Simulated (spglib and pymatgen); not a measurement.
## CeBiS2O structure problem

An unreduced description of a crystal follows.

```cif
data_Bi2Ce2O2S4
_chemical_formula_sum 'Bi2 Ce2 O2 S4'
_space_group_name_H-M_alt 'P 1'
_space_group_IT_number 1
_cell_length_a 14.19445
_cell_length_b 4.01554
_cell_length_c 13.61462
_cell_angle_alpha 90.000
_cell_angle_beta 163.567
_cell_angle_gamma 90.000
loop_
_space_group_symop_operation_xyz
  'x, y, z'
loop_
_atom_site_label
_atom_site_type_symbol
_atom_site_fract_x
_atom_site_fract_y
_atom_site_fract_z
_atom_site_occupancy
Bi1 Bi 0.43564 0.36264 0.14375 1
Bi2 Bi 0.93564 0.86264 0.89243 1
Ce1 Ce 0.43564 0.36264 0.67734 1
Ce2 Ce 0.93564 0.86264 0.35884 1
O1 O 0.93564 0.36264 0.26809 1
O2 O 0.43564 0.86264 0.76809 1
S1 S 0.43564 0.36264 0.38711 1
S2 S 0.43564 0.36264 0.95322 1
S3 S 0.93564 0.86264 0.64907 1
S4 S 0.93564 0.86264 0.08296 1
```

Q: What is the symmetry of this crystal? Give space group, standard cell and sites.

A: Tetragonal, point group 4/mmm, Pearson symbol tP10; the primitive cell holds 10 atoms. Sites, in one of the equivalent choices of origin:

Space group P4/nmm, origin choice 1 (No. 129); a = b = 4.016 Å, c = 13.615 Å, α = β = γ = 90.00°

```json
[
 {"atom": "Ce", "site": "2c", "symmetry": "4mm", "x": "0.0000", "y": "0.5000", "z": "0.4093"},
 {"atom": "Bi", "site": "2c", "symmetry": "4mm", "x": "0.5000", "y": "0.0000", "z": "0.1243"},
 {"atom": "S", "site": "2c", "symmetry": "4mm", "x": "0.5000", "y": "0.0000", "z": "0.3149"},
 {"atom": "S", "site": "2c", "symmetry": "4mm", "x": "0.0000", "y": "0.5000", "z": "0.1190"},
 {"atom": "O", "site": "2b", "symmetry": "-4m2", "x": "0.5000", "y": "0.5000", "z": "0.5000"}
]
```

Coordinates from mp-610469 of the Materials Project (computed, not measured). By spglib and pymatgen, symprec 0.01 Å.
